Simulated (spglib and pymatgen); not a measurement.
## LaMg2 structure problem

An unreduced description of a crystal follows.

```cif
data_La4Mg8
_chemical_formula_sum 'La4 Mg8'
_space_group_name_H-M_alt 'P 1'
_space_group_IT_number 1
_cell_length_a 8.78361
_cell_length_b 10.75768
_cell_length_c 6.21094
_cell_angle_alpha 90.000
_cell_angle_beta 135.000
_cell_angle_gamma 65.905
loop_
_space_group_symop_operation_xyz
  'x, y, z'
loop_
_atom_site_label
_atom_site_type_symbol
_atom_site_fract_x
_atom_site_fract_y
_atom_site_fract_z
_atom_site_occupancy
La1 La 0.86358 0.81322 0.26447 1
La2 La 0.86358 0.31322 0.76447 1
La3 La 0.11358 0.56322 0.01447 1
La4 La 0.11358 0.06322 0.51447 1
Mg1 Mg 0.48858 0.18822 0.63947 1
Mg2 Mg 0.98858 0.43822 0.38947 1
Mg3 Mg 0.48858 0.93822 0.38947 1
Mg4 Mg 0.48858 0.18822 0.13947 1
Mg5 Mg 0.48858 0.43822 0.88947 1
Mg6 Mg 0.48858 0.68822 0.13947 1
Mg7 Mg 0.48858 0.68822 0.63947 1
Mg8 Mg 0.98858 0.93822 0.88947 1
```

Question: Reduce this cell to its standard setting and name the space group.

Answer: Cubic, point group m-3m, Pearson symbol cF24, cubic Laves (MgCu2 type) structure; the primitive cell holds 6 atoms. Sites, in one of the equivalent choices of origin:

Space group Fd-3m, origin choice 1 (No. 227); a = b = c = 8.7836 Å, α = β = γ = 90.00°

| atom | site | symmetry | x | y | z |
|---|---|---|---|---|---|
| La | 8b | -43m | 0.5000 | 0.5000 | 0.5000 |
| Mg | 16c | .-3m | 0.1250 | 0.1250 | 0.1250 |

The structure is the DFT-relaxed one (GGA, GGA+U or r2SCAN) of Materials Project entry mp-1909. Worked out with spglib and pymatgen to 0.01 Å.
